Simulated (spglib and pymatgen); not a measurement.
Simulated powder pattern, Cu Kα, λ = 1.54184 Å (kinematic, ideal powder, no thermal factors, no anomalous dispersion; the 14 strongest lines at most, above 1 %, up to 2θ = 90°):

| 2θ (°) | I/Imax (%) |
|---|---|
| 25.62 | 54 |
| 36.22 | 29 |
| 36.38 | 33 |
| 38.81 | 100 |
| 49.07 | 28 |
| 52.28 | 9.5 |
| 56.16 | 14 |
| 62.49 | 22 |
| 62.60 | 13 |
| 66.87 | 21 |
| 71.92 | 8.5 |
| 74.51 | 6.7 |
| 83.27 | 9.5 |
| 84.86 | 19 |

**Question.** Which structure gives this pattern?
A) PrNi2B2C, I4/mmm (No. 139), a = b = 3.7133 Å, c = 9.9198 Å, α = β = γ = 90.00°
B) PrB2Rh2C, I4/mmm (No. 139), a = b = 3.8926 Å, c = 10.2796 Å, α = β = γ = 90.00°
C) PrB2Pt2C, I4/mmm (No. 139), a = b = 3.8743 Å, c = 10.8069 Å, α = β = γ = 90.00°
D) NdNi2B2C, I4/mmm (No. 139), a = b = 3.6811 Å, c = 9.9721 Å, α = β = γ = 90.00°

**Answer.** A, PrNi2B2C, I4/mmm (No. 139), a = b = 3.7133 Å, c = 9.9198 Å, α = β = γ = 90.00°

Other candidates: PrB2Rh2C, DFT-relaxed, Materials Project mp-568924; NdNi2B2C, DFT-relaxed, Materials Project mp-6102; PrB2Pt2C, DFT-relaxed, Materials Project mp-12986.

Structure: Materials Project mp-6140, relaxed with DFT. By spglib and pymatgen, symprec 0.01 Å.
